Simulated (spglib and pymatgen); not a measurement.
# Cr7(PO4)6: one structure

```
CELL_PARAMETERS angstrom
      6.36349     0.00000     0.00000
     -1.50107     8.02282     0.00000
     -3.00619    -3.35615     8.31964
ATOMIC_POSITIONS crystal
  Cr 0.28320 0.32240 0.79590
  Cr 0.71680 0.67760 0.20410
  Cr 0.61900 0.03970 0.39030
  Cr 0.38100 0.96030 0.60970
  Cr 0.00000 0.50000 0.50000
  Cr 0.04800 0.21390 0.02620
  Cr 0.95200 0.78610 0.97380
  P  0.09560 0.09720 0.33430
  P  0.90440 0.90280 0.66570
  P  0.77350 0.35290 0.73630
  P  0.22650 0.64710 0.26370
  P  0.60440 0.25830 0.13540
  P  0.39560 0.74170 0.86460
  O  0.27180 0.54600 0.73480
  O  0.72820 0.45400 0.26520
  O  0.74700 0.20830 0.03580
  O  0.25300 0.79170 0.96420
  O  0.55620 0.13050 0.21930
  O  0.44380 0.86950 0.78070
  O  0.77280 0.29000 0.56360
  O  0.22720 0.71000 0.43640
  O  0.12460 0.29130 0.41830
  O  0.87540 0.70870 0.58170
  O  0.07210 0.04830 0.15530
  O  0.92790 0.95170 0.84470
  O  0.20480 0.44910 0.20530
  O  0.79520 0.55090 0.79470
  O  0.68530 0.95790 0.58140
  O  0.31470 0.04210 0.41860
  O  0.45470 0.75860 0.26340
  O  0.54530 0.24140 0.73660
  O  0.88280 0.97190 0.33930
  O  0.11720 0.02810 0.66070
  O  0.63520 0.75070 0.98860
  O  0.36480 0.24930 0.01140
  O  0.01110 0.68260 0.15070
  O  0.98890 0.31740 0.84930
```

Task: Find the space group, the conventional cell and the occupied Wyckoff positions.

Result: Triclinic, point group -1, Pearson symbol aP37; the primitive cell holds 37 atoms. Sites, in one of the equivalent choices of origin:

Space group P-1 (No. 2); a = 6.363 Å, b = 8.162 Å, c = 9.461 Å, α = 106.87°, β = 108.53°, γ = 100.60°

| atom | site | symmetry | x | y | z |
|---|---|---|---|---|---|
| Cr | 2i | 1 | 0.2832 | 0.3224 | 0.7959 |
| Cr | 2i | 1 | 0.6190 | 0.0397 | 0.3903 |
| Cr | 1g | -1 | 0.0000 | 0.5000 | 0.5000 |
| Cr | 2i | 1 | 0.0480 | 0.2139 | 0.0262 |
| P | 2i | 1 | 0.0956 | 0.0972 | 0.3343 |
| P | 2i | 1 | 0.2265 | 0.6471 | 0.2637 |
| P | 2i | 1 | 0.6044 | 0.2583 | 0.1354 |
| O | 2i | 1 | 0.7282 | 0.4540 | 0.2652 |
| O | 2i | 1 | 0.7470 | 0.2083 | 0.0358 |
| O | 2i | 1 | 0.5562 | 0.1305 | 0.2193 |
| O | 2i | 1 | 0.2272 | 0.7100 | 0.4364 |
| O | 2i | 1 | 0.1246 | 0.2913 | 0.4183 |
| O | 2i | 1 | 0.0721 | 0.0483 | 0.1553 |
| O | 2i | 1 | 0.2048 | 0.4491 | 0.2053 |
| O | 2i | 1 | 0.3147 | 0.0421 | 0.4186 |
| O | 2i | 1 | 0.4547 | 0.7586 | 0.2634 |
| O | 2i | 1 | 0.1172 | 0.0281 | 0.6607 |
| O | 2i | 1 | 0.3648 | 0.2493 | 0.0114 |
| O | 2i | 1 | 0.0111 | 0.6826 | 0.1507 |

The structure is the DFT-relaxed one (GGA, GGA+U or r2SCAN) of Materials Project entry mp-16894. (spglib and pymatgen; tolerance 0.01 Å.)
